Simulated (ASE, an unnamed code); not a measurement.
## Twisted 1T-SnS2/1T-ZrS2 bilayer, 27.80° (78 atoms): support functions against a reference

Wanted: errors and times of a linear-scaling basis for twisted 1T-SnS2/1T-ZrS2 bilayer, 27.80° (78 atoms). A setting counts as converged where the r.m.s. difference of forces stays under 1 % of the r.m.s. force.

Main program and level: unnamed code; Kohn-Sham DFT, PBE+D4, PAW (set soft_2), plane waves.

## 1. Set-up

The cell holds 78 atoms: 13 Sn, 52 S and 13 Zr. Its edges and angles: a = 13.178 Å, b = 13.178 Å, c = 25.170 Å, α = 90.0°, β = 90.0°, γ = 120.0°. It derives from SnS2 and ZrS2. 1T-SnS2 (a = 3.65 Å) under 1T-ZrS2 (a = 3.66 Å), bilayer, commensurate cell of 13 unit cells a layer, twist 27.80 deg, both strained to the mean lattice constant; facing planes 3.29 Å apart; 16 Å of vacuum; layers as built, displaced by a Gaussian of 0.01 Å. Regions: layer 1, 39 atoms (13 Sn and 26 S); layer 2, 39 atoms (13 Zr and 26 S). Vacuum lies along c.

Limits known from the start: Beside vacuum, support functions can miss their usual error bounds without a warning. The Brillouin zone is sampled at Γ only, in a cell whose shortest periodic width is 11 Å.

## 2. Plane-wave single point

This run is the reference for what follows, at a cutoff of 420 eV.

Input file input.yaml:

```yaml
crystal:
  lattice:
    - [13.1783, 0.0, 0.0]
    - [-6.58915, 11.41274, 0.0]
    - [0.0, 0.0, 25.17]
  atoms:
    - { symbol: Sn, position: [7.0e-05, 0.99889, 0.37653] }
    - { symbol: S, position: [0.12693, 0.17885, 0.43555] }
    - { symbol: S, position: [0.17976, 0.05162, 0.31778] }
    - { symbol: Sn, position: [0.07633, 0.30602, 0.37645] }
    - { symbol: S, position: [0.20432, 0.48498, 0.43449] }
    - { symbol: S, position: [0.25629, 0.35996, 0.31799] }
    - { symbol: Sn, position: [0.15381, 0.61429, 0.37676] }
    - { symbol: S, position: [0.28239, 0.79625, 0.4352] }
    - { symbol: S, position: [0.33274, 0.66625, 0.31805] }
    - { symbol: Sn, position: [0.23041, 0.92293, 0.37681] }
    - { symbol: S, position: [0.35856, 0.10113, 0.43498] }
    - { symbol: S, position: [0.4108, 0.97366, 0.31747] }
    - { symbol: Sn, position: [0.30837, 0.2323, 0.37686] }
    - { symbol: S, position: [0.43513, 0.40963, 0.4358] }
    - { symbol: S, position: [0.48823, 0.28421, 0.31748] }
    - { symbol: Sn, position: [0.38477, 0.53743, 0.37626] }
    - { symbol: S, position: [0.51263, 0.71844, 0.43625] }
    - { symbol: S, position: [0.56398, 0.59071, 0.31749] }
    - { symbol: Sn, position: [0.46155, 0.8457, 0.37687] }
    - { symbol: S, position: [0.5905, 0.02606, 0.43549] }
    - { symbol: S, position: [0.64247, 0.89791, 0.31796] }
    - { symbol: Sn, position: [0.53971, 0.15476, 0.37719] }
    - { symbol: S, position: [0.66631, 0.33376, 0.43557] }
    - { symbol: S, position: [0.71679, 0.20398, 0.31741] }
    - { symbol: Sn, position: [0.6165, 0.46185, 0.37618] }
    - { symbol: S, position: [0.7431, 0.64043, 0.43501] }
    - { symbol: S, position: [0.79521, 0.51411, 0.3176] }
    - { symbol: Sn, position: [0.69304, 0.76899, 0.37737] }
    - { symbol: S, position: [0.82075, 0.9486, 0.43547] }
    - { symbol: S, position: [0.87249, 0.82019, 0.31789] }
    - { symbol: Sn, position: [0.76998, 0.07619, 0.37669] }
    - { symbol: S, position: [0.89873, 0.25718, 0.43501] }
    - { symbol: S, position: [0.9481, 0.12894, 0.31796] }
    - { symbol: Sn, position: [0.84526, 0.38365, 0.37669] }
    - { symbol: S, position: [0.97419, 0.56395, 0.43502] }
    - { symbol: S, position: [0.02521, 0.43475, 0.31824] }
    - { symbol: Sn, position: [0.92216, 0.69297, 0.37616] }
    - { symbol: S, position: [0.05089, 0.87195, 0.4364] }
    - { symbol: S, position: [0.10155, 0.74323, 0.31714] }
    - { symbol: Zr, position: [0.61203, 0.75716, 0.6241] }
    - { symbol: S, position: [0.43417, 0.63008, 0.68242] }
    - { symbol: S, position: [0.48526, 0.80855, 0.56677] }
    - { symbol: Zr, position: [0.53623, 0.98984, 0.6244] }
    - { symbol: S, position: [0.358, 0.86194, 0.68148] }
    - { symbol: S, position: [0.40993, 0.04007, 0.5658] }
    - { symbol: Zr, position: [0.30451, 0.67963, 0.62389] }
    - { symbol: S, position: [0.12589, 0.5534, 0.68226] }
    - { symbol: S, position: [0.17786, 0.73264, 0.56606] }
    - { symbol: Zr, position: [0.45881, 0.21854, 0.62467] }
    - { symbol: S, position: [0.27898, 0.09037, 0.68218] }
    - { symbol: S, position: [0.33096, 0.26945, 0.56628] }
    - { symbol: Zr, position: [0.22896, 0.91144, 0.62451] }
    - { symbol: S, position: [0.04881, 0.78331, 0.68111] }
    - { symbol: S, position: [0.10048, 0.96218, 0.56647] }
    - { symbol: Zr, position: [0.997, 0.60365, 0.62383] }
    - { symbol: S, position: [0.81927, 0.47669, 0.68174] }
    - { symbol: S, position: [0.86907, 0.65581, 0.56635] }
    - { symbol: Zr, position: [0.38265, 0.44967, 0.62398] }
    - { symbol: S, position: [0.20152, 0.32141, 0.68242] }
    - { symbol: S, position: [0.25429, 0.50132, 0.56569] }
    - { symbol: Zr, position: [0.1507, 0.14263, 0.62465] }
    - { symbol: S, position: [0.97211, 0.0147, 0.68237] }
    - { symbol: S, position: [0.02479, 0.196, 0.56642] }
    - { symbol: Zr, position: [0.922, 0.83646, 0.62428] }
    - { symbol: S, position: [0.74245, 0.70787, 0.68233] }
    - { symbol: S, position: [0.79147, 0.88685, 0.56705] }
    - { symbol: Zr, position: [0.68961, 0.52606, 0.62406] }
    - { symbol: S, position: [0.50916, 0.39736, 0.68175] }
    - { symbol: S, position: [0.56197, 0.57809, 0.56657] }
    - { symbol: Zr, position: [0.07493, 0.37257, 0.62411] }
    - { symbol: S, position: [0.89362, 0.2441, 0.68186] }
    - { symbol: S, position: [0.94516, 0.42502, 0.5663] }
    - { symbol: Zr, position: [0.8434, 0.06491, 0.62408] }
    - { symbol: S, position: [0.66346, 0.93638, 0.6819] }
    - { symbol: S, position: [0.71708, 0.11653, 0.56586] }
    - { symbol: Zr, position: [0.76602, 0.29544, 0.62434] }
    - { symbol: S, position: [0.58906, 0.16706, 0.68215] }
    - { symbol: S, position: [0.63915, 0.34735, 0.56517] }
kpoints:
  mp_grid: { grid: [1, 1, 1] }
hamiltonian:
  xc: pbe
  dispersion: d4
scf:
  occupations: { method: fixed }
output:
  forces: true
  populations: true
  dos:
    method: { smearing: { sigma: 0.1 } }
    de: 0.1
    projected:
      site_lists:
        S: [S]
        Sn: [Sn]
        Zr: [Zr]
        layer_1: [0, 1, 2, 3, 4, 5, 6, 7, 8, 9, 10, 11, 12, 13, 14, 15, 16, 17, 18, 19, 20, 21, 22, 23, 24, 25, 26, 27, 28, 29, 30, 31, 32, 33, 34, 35, 36, 37, 38]
        layer_2: [39, 40, 41, 42, 43, 44, 45, 46, 47, 48, 49, 50, 51, 52, 53, 54, 55, 56, 57, 58, 59, 60, 61, 62, 63, 64, 65, 66, 67, 68, 69, 70, 71, 72, 73, 74, 75, 76, 77]
  eigenvalues: true
  write_density: true
  write_potential: true
  volumetric_format: npy
```

Started as:

```sh
$ dft run input.yaml --threads 8 --pin off --max-ram 15872MiB --backend cpu --events-out ev --progress --plain --runs-dir out
```

Numbers of over 12 decimals in the logs are rounded to 6 here.

The program printed:

```text
Engine: dft, aarch64-unknown-linux-gnu
Pseudopotentials: kind: paw
Pseudopotential: Sn, paw, valence charge 14, recommended cutoff 420 eV (normal), Sn.paw
Pseudopotential: S, paw, valence charge 6, recommended cutoff 420 eV (normal), S.paw
Pseudopotential: Zr, paw, valence charge 12, recommended cutoff 420 eV (normal), Zr.paw
[... 5 lines on functional and potentials left out ...]
Crystal: 78 atoms, lattice volume = 3785.581 Å³
Basis set: ecut = 420 eV, 73873 PW (Γ), exchange–correlation on 180×180×360 points (8 copies of the dense FFT grid, shifted against one another)
Bands: 403, of which v1, the nominal top of the filled ones, is band 325 counted from 1 (324 counted from 0)
Symmetry: 1 space group operations
Space group: P1 (ITA 1), of the structure as read, at distance tolerance 1.6e-4 Å
k-points: 1
[... 7 lines on functional and potentials left out ...]
Initial density: superposition of atomic densities (neutral atoms: chi_scale 0, normalization atom), corrected by the library's trained network
Initial wavefunctions: pseudopotential atomic-orbital guess
Functional: x = pbe(κ = 0.804, μ = 0.219515), c = pbe(β = 0.066725)
SCF iter   1: F=—  HF=-179707.387493 eV  |F-HF|=—  |Δ(HF+E_count)|=         —  Δρ=9.57e-4  dr2=7.24e-2  ethr=1.77e-3  ⟨swp⟩=5.0  Hψ=1495  notcnv=0  defer=64
preconditioner: auto → Resta (q_TF=auto, 2.034 Å⁻¹)  ε∞=3.3  [insulator: Δε(μ)=1.632 eV  Ē_g=8.135 eV  n_scr=526 (ndim 8)  ℏωp=12.3 eV  f_vac=0.508  ε∞_Penn≈3.3  vacuum switching on, ρ_ref=4.8e-3 e/Å³]
SCF iter   2: F=—  HF=-179707.377618 eV  |F-HF|=—  |Δ(HF+E_count)|=   9.87e-3  Δρ=5.16e-4  dr2=1.64e-2  ethr=1.11e-5  ⟨swp⟩=3.0  Hψ=780  notcnv=0  defer=76
SCF iter   3: F=—  HF=-179707.383620 eV  |F-HF|=—  |Δ(HF+E_count)|=   6.00e-3  Δρ=2.63e-4  dr2=8.56e-3  ethr=2.53e-6  ⟨swp⟩=2.0  Hψ=485  notcnv=0  defer=76
SCF iter   4: F=—  HF=-179707.388056 eV  |F-HF|=—  |Δ(HF+E_count)|=   4.44e-3  Δρ=8.80e-5  dr2=5.95e-4  ethr=1.32e-6  ⟨swp⟩=2.0  Hψ=483  notcnv=0  defer=74
SCF iter   5: F=—  HF=-179707.388179 eV  |F-HF|=—  |Δ(HF+E_count)|=   1.23e-4  Δρ=3.92e-5  dr2=1.63e-4  ethr=9.15e-8  ⟨swp⟩=2.0  Hψ=540  notcnv=0  defer=70
SCF iter   6: F=—  HF=-179707.388126 eV  |F-HF|=—  |Δ(HF+E_count)|=   5.23e-5  Δρ=1.48e-5  dr2=1.27e-5  ethr=2.51e-8  ⟨swp⟩=2.0  Hψ=476  notcnv=0  defer=70
SCF iter   7: F=—  HF=-179707.388610 eV  |F-HF|=—  |Δ(HF+E_count)|=   4.84e-4  Δρ=6.92e-6  dr2=3.62e-6  ethr=1.95e-9  ⟨swp⟩=2.0  Hψ=547  notcnv=0  defer=70
SCF iter   8: F=—  HF=-179707.388613 eV  |F-HF|=—  |Δ(HF+E_count)|=   2.62e-6  Δρ=3.36e-6  dr2=2.02e-6  ethr=5.57e-10  ⟨swp⟩=3.0  Hψ=503  notcnv=0  defer=70
SCF iter   9: F=-179707.388613 eV  HF=-179707.388613 eV  |F-HF|=4.89e-8  |Δ(HF+E_count)|=   2.99e-7  Δρ=9.43e-7  dr2=5.89e-8  ethr=1.54e-11  ⟨swp⟩=26.0  Hψ=4651  notcnv=0
SCF 1 converged in 9 iterations: F = -179707.388613 eV  dr2 = 5.89e-8
  greatest PAW one-centre occupation: 0.995 electrons in one spin orbital (limit 2), on the Zr atom at site 42 (counted from 0), in its partial waves of l = 0
SCF converged after 9 iterations
Free energy (F): -179707.388613 eV
Harris-Foulkes:  -179707.388613 eV  (|F-HF|=4.89e-8)
Internal energy: -179707.388613 eV  (E = F + TS)
E sigma→0 (E₀):  -179707.388613 eV
Fermi energy:    -0.219373 eV
--- Per-component energies (eV) ---
  E_band       = -8263.920116
  E_kinetic    = 12312.992199
  E_local      = -355563.224688  (includes V_loc(G=0)·N_el)
  E_nonlocal   = 2099.952501
  E_hartree    = 173591.310580
  E_xc         = -12108.772532
  E_vxc        = -8261.419220  (∫ρ·V_xc dr)
  E_paw        = -123462.604891  (= ΣΔE_a)
  E_vpaw       = -6034.844638  (= ΣTr[D̂ρ^β])
  E_aug_tail   = 0.000386  (compensation charges beyond the density's cutoff)
  E_ewald      = 123443.624100
  E_disp       = -20.666267  (pairwise vdW)
  E_smearing   = -0.000000  (= −TS)
  E_closure    = 0.000000  (closes the sum)
  Σ components = -179707.388613   (vs F -179707.388613, Δ=0.00e0)
--- Forces (eV/Å), atoms counted from 1 ---
  atom   1  Sn     0.01880511     0.13550050     0.04197598
  atom   2  S      0.11924353    -0.01607277     0.07870014
  atom   3  S     -0.01780069     0.02496024    -0.03430201
  atom   4  Sn    -0.03838173     0.10711935     0.00057918
  atom   5  S     -0.01389294     0.11213006     0.22351115
  atom   6  S      0.07838580    -0.12800564    -0.20293066
  atom   7  Sn    -0.14298323     0.09887675    -0.06121290
  atom   8  S      0.05136473    -0.12215916     0.15994221
  atom   9  S      0.06336482     0.02124975    -0.09076257
  atom  10  Sn     0.02969679    -0.08359516    -0.20006250
  atom  11  S     -0.06856874     0.17655351     0.16946936
  atom  12  S     -0.05685984     0.08672430     0.06624145
  atom  13  Sn     0.01866520    -0.16580749    -0.02658016
  atom  14  S      0.10798456     0.09253292     0.07494607
[...]
atom  77  S     -0.19108013     0.10488541     0.09221574
  atom  78  S     -0.11255176    -0.02568123     0.38565729
  max |Σ_I F_I| component: 3.17e-4 eV/Å
--- Band table (eV) ---
  k-point 0: bands = ["-49.1306", "-49.1240", "-49.1054", "-49.1008", [... 387 levels ...], "4.7949", "4.8131", "4.8198", "4.8302", "4.8365", "4.8726", "4.8832", "4.8885", "4.8990", "4.9062", "4.9090", "4.9357"]
--- Löwdin populations: 78 sites ---
  site symbol       q [e]
     0     Sn     13.1941
     1      S      6.3287
     2      S      6.3272
[...]
77      S      6.3414
  spilling = 0.005727 (of n_electrons = 650.000000)
```

It took 31 s on 8 threads of Arm Neoverse V2, shared host; peak memory 4.6 GiB.

Reading the cycles: dr2 is the Hartree energy of the density residual (eV), the measure of convergence; HF is the Harris–Foulkes estimate of the energy, which meets the free energy F at convergence.

The run gave:

| Property | Result |
| --- | --- |
| free energy | -179707.3886 eV |
| free energy per atom | -2303.9409 eV/atom |
| SCF cycles | 9 |
| r.m.s. force component | 0.1062 eV/Å |
| longest force | 0.4026 eV/Å |
| Fermi energy | -0.2194 eV |
| gap (highest filled to lowest empty level) | 1.622 eV |
| potential in mid-vacuum, over the Fermi level | 6.405 eV |
| potential 4.5 Å over the upper face | 6.41 eV |
| potential 4.5 Å under the lower face | 6.399 eV |
| spilling of the projection | 0.005727 |

Length of the force by element:

```csv
element,coordination,atoms,mean length of the force (eV/Å),spread,least,most
S,all,52,0.157,0.0723,0.0193,0.403
Sn,all,13,0.204,0.0736,0.106,0.373
Zr,all,13,0.179,0.0648,0.0597,0.309
```

Löwdin charges by element (they lack the spilled electrons, 0.048 e an atom on average):

```csv
element,coordination,atoms,mean charge (e),spread,least,most
S,all,52,-0.332,0.0065,-0.350,-0.316
Sn,all,13,0.807,0.0023,0.804,0.814
Zr,all,13,0.806,0.0042,0.799,0.812
```

By region:

```csv
region,atoms,mean length of the force (eV/Å)
layer 1,39,0.178
layer 2,39,0.16
```

Density of states as counts of states in windows of 1 eV (from the Fermi level), total and the larger projections:

```csv
from (eV),to (eV),total,S p,layer 2,layer 1,Zr d,Sn p,Sn s
-10,-8,0.0,0.0,0.0,0.0,0.0,0.0,0.0
-8,-7,11.5,4.4,0.0,11.5,0.0,0.0,6.2
-7,-6,2.8,1.0,0.0,2.8,0.0,0.0,1.2
-6,-5,11.7,4.4,0.1,11.5,0.0,0.0,4.2
-5,-4,18.2,11.2,6.1,11.8,1.4,3.9,0.0
-4,-3,63.4,43.7,38.0,24.6,8.8,6.3,0.3
-3,-2,80.6,56.4,55.5,24.4,15.3,4.8,0.1
-2,-1,68.4,59.7,36.0,31.4,4.2,1.8,0.0
-1,0,54.2,51.6,17.5,36.2,0.5,0.8,0.1
0,1,1.2,1.1,1.1,0.0,0.0,0.0,0.0
1,2,38.9,12.0,26.8,10.6,20.9,0.1,3.8
2,3,29.1,10.9,13.8,14.2,10.5,0.8,5.4
3,4,38.0,5.1,35.1,1.9,29.4,1.3,0.0
```

With fixed occupations the program's Fermi level is the highest filled level; weight inside the gap is the broadening of levels at its edges.

Between -26 and -10 eV lie 234 more states.

The stored curve holds about 546 of the 650 electrons; the rest, give or take the few that broadening carries across the Fermi level, lie in deeper levels below its range.

The levels nearest the highest filled one (over half full), pooled over k-points and spins:

```csv
level less the highest filled one (eV),occupation
-0.416,2
-0.398,2
-0.386,2
-0.376,2
-8.0e-4,2
0,2
1.62,0
1.63,0
1.64,0
1.65,0
1.65,0
1.66,0
```

Planar average of the electrostatic potential energy along the normal, with the Fermi level as zero, after a running mean with a triangular window 4 Å wide at its base:

```csv
height (Å),potential energy (eV)
0.0,6.40
0.7,6.40
1.4,6.40
2.1,6.40
2.8,6.40
3.6,6.40
4.3,6.39
5.0,6.34
5.7,5.90
6.4,4.39
7.1,1.73
7.8,-1.15
8.5,-2.96
9.2,-3.60
10.1,-3.44
10.8,-2.29
11.5,0.03
12.2,2.38
12.9,2.71
13.6,0.51
14.3,-3.35
15.0,-6.56
15.8,-8.11
16.5,-6.40
17.2,-3.09
17.9,0.95
18.6,4.01
19.3,5.74
20.0,6.33
20.7,6.40
21.4,6.41
22.2,6.41
22.9,6.41
23.6,6.41
24.3,6.41
25.0,6.40
```

Electrostatic potential energy in the ca plane at fractional y = 0.065, with atoms of S and Sn and Zr within 0.2 Å of it. With pseudopotentials it is smooth inside the atoms' cores, unlike the true potential.

Values in eV, 13 rows by 16 columns, each cell a mean:
```
  1  -9  -4   0   4   6   5   3  -1  -5 -13   3   6   6   6   6
  1  -8  -2   1   3   5   5  -1 -27 -23   1   6   6   6   6   6
  5  -3  -7  -9   3   6   5  -1 -24 -21   2   6   6   6   6   6
  5  -2  -8  -9   3   5   1 -18  -3   1   4   6   6   6   6   6
  5   3   0  -9 -18   4   2 -12  -5  -2   4   6   6   6   6   6
  5   3  -1  -9 -16   4   5   2 -14 -11   1   5   6   6   6   6
  4  -1  -8  -3   3   6   2  -9  -3  -1   3   5   6   6   6   6
  4   1   0  -2  -4   5  -6 -32  -5   3   5   6   6   6   6   6
  5   4   2 -14 -27   3   4  -3   1  -1  -7   4   6   6   6   6
  1  -7   1   0  -2   5   6   5   3 -11 -31  -1   6   6   6   6
-14 -31  -2   3   5   6   5   2  -3  -3  -3   5   6   6   6   6
  1  -7  -5  -1   3   6   5   1 -13 -10   2   6   6   6   6   6
  5   0 -17  -9   3   6   6   4  -1  -6 -17   3   6   6   6   6
```
Columns run along c (16.0 Å, from fractional 0.28 to 0.91 of the cell; values clipped at the 3rd and 97th percentile), rows up along a (13.2 Å). Atoms in or near the plane, at fractional coordinates: S at (0.32, 0.18), Sn at (0.38, 0.77), Zr at (0.62, 0.84).

Valence density in the ca plane at fractional y = 0.065, with atoms of S and Sn and Zr within 0.2 Å of it. It is the smooth field of the valence electrons, not physical close to the nuclei.

Ten steps, logarithmic in the rise over the least value, from '0' (0 e/Å³) to '9' (12 e/Å³), each cell a mean:
```
00000000000000000123333332211000000001111123
00000000000000000124443221111100000001112333
00000000000000000123443211111110000001135665
00000000000000000012232333221110000000157777
00000000000000000000124677521100000011246775
00000000000000000000125899631000000123333332
00000000000000000000123677532100001244443211
00000000000000000000111233333321001344543211
00000000000000000000111112344442101234433221
00000000000000000000000112344443100012223443
00000000000000000000111122344432000001123443
00000000000000000011222233222110000122222222
00000000000000000012333332211100001244443211
00000000000000000012332222222210002344443211
00000000000000000001111112344432101344443211
00000000000000000000000112454443100123322112
00000000000000000000111112344442100001111123
00000000000000000122332211223221000000001124
00000000000000000234444311111000000011111123
00000000000000001244344321000000000112222222
00000000000000000134444221111100000122333432
00000000000000000012232222222110000012223443
00000000000000000000112454322110000001111223
00000000000000000001123454321100000001111123
```
Columns run along c (16.0 Å, from fractional 0.03 to 0.67 of the cell), rows up along a (13.2 Å). Atoms in or near the plane, at fractional coordinates: S at (0.32, 0.18), Sn at (0.38, 0.77), Zr at (0.62, 0.84).

Mean Löwdin charges: S -0.33, Sn +0.81, Zr +0.81 e (they miss 0.57 % of the electrons, so they add up to more than the cell's charge). The potential stands 6.41 eV above the highest filled level over the upper face and 6.40 eV under the lower one, a reading of the ionisation potential at this level on the run's k-points.

## 3. Local order

Bonds and neighbours are counted at the geometry of the runs.

Normalised to the volume that the atoms fill. Pair distribution functions g(r), in bins of 0.2 Å:

```csv
r (Å),total,S-S,S-Sn,S-Zr,Sn-Sn,Sn-Zr,Zr-Zr
2.50,5.05,0.00,10.90,11.75,0.00,0.00,0.00
2.70,0.16,0.00,0.72,0.00,0.00,0.00,0.00
2.90,0.00,0.00,0.00,0.00,0.00,0.00,0.00
3.10,0.00,0.00,0.00,0.00,0.00,0.00,0.00
3.30,0.06,0.13,0.00,0.00,0.00,0.00,0.00
3.50,0.45,1.01,0.00,0.00,0.00,0.00,0.00
3.70,4.87,8.09,0.00,0.00,23.10,0.00,23.10
3.90,0.10,0.22,0.00,0.00,0.00,0.00,0.00
4.10,0.07,0.15,0.00,0.00,0.00,0.00,0.00
4.30,0.05,0.11,0.00,0.00,0.00,0.00,0.00
4.50,1.83,0.24,3.86,3.87,0.00,0.00,0.00
4.70,0.09,0.13,0.04,0.09,0.00,0.00,0.00
4.90,0.18,0.12,0.29,0.29,0.00,0.00,0.00
5.10,0.82,1.57,0.27,0.27,0.00,0.00,0.00
5.30,0.22,0.20,0.32,0.28,0.00,0.00,0.00
5.50,0.12,0.10,0.16,0.20,0.00,0.00,0.00
5.70,2.17,0.11,4.70,4.86,0.00,0.00,0.00
5.90,0.22,0.14,0.43,0.29,0.00,0.00,0.00
6.10,0.15,0.13,0.21,0.21,0.00,0.00,0.00
6.30,2.42,4.11,0.30,0.27,7.70,0.70,7.70
6.50,0.30,0.39,0.14,0.16,0.00,1.12,0.00
6.70,0.26,0.30,0.22,0.22,0.00,0.61,0.00
6.90,0.31,0.31,0.27,0.25,0.00,0.92,0.00
7.10,0.20,0.23,0.14,0.14,0.00,0.62,0.00
7.30,1.23,1.77,0.15,0.19,5.79,0.90,5.78
7.50,0.25,0.26,0.25,0.21,0.00,0.56,0.00
7.70,1.48,0.33,2.87,2.86,0.00,1.07,0.00
7.90,0.24,0.20,0.30,0.29,0.00,0.38,0.00
```

Bonds by pair of elements; cutoffs follow the first minimum of g(r), held within bounds set by covalent radii, and pairs that aren't listed don't count as bonded:

```csv
pair A-B,cutoff (Å),bonds,mean length (Å),spread (Å),shortest (Å),B about A,A about B
S-Sn,3.02,78,2.58,0.014,2.55,1.5,6
S-Zr,3.28,78,2.56,0.014,2.53,1.5,6
```

How many atoms have how many bonded neighbours:

```csv
element,mean,3,6
S,3,52,0
Sn,6,0,13
Zr,6,0,13
```

Bond angles (no mean is given where the spread exceeds 20°):

```csv
angle,count,mean (°),spread (°)
S-Sn-S,195,-,-
S-Zr-S,195,-,-
Sn-S-Sn,78,90.3,0.5
Zr-S-Zr,78,90.9,0.5
```

By these cutoffs all S atoms have 3, all Sn atoms have 6 and all Zr atoms have 6 bonded neighbours.

[end of part 1 of 2]

[Logs are printed without paths, hosts, clocks, repeated set-up lines and the standing remarks that a program may print on its own settings, such as how far it seeks lower states.]

[Hosts, paths, dates, database ids (printed as entryN), source tags and the programs' standing remarks are cut or masked in the printed files.]
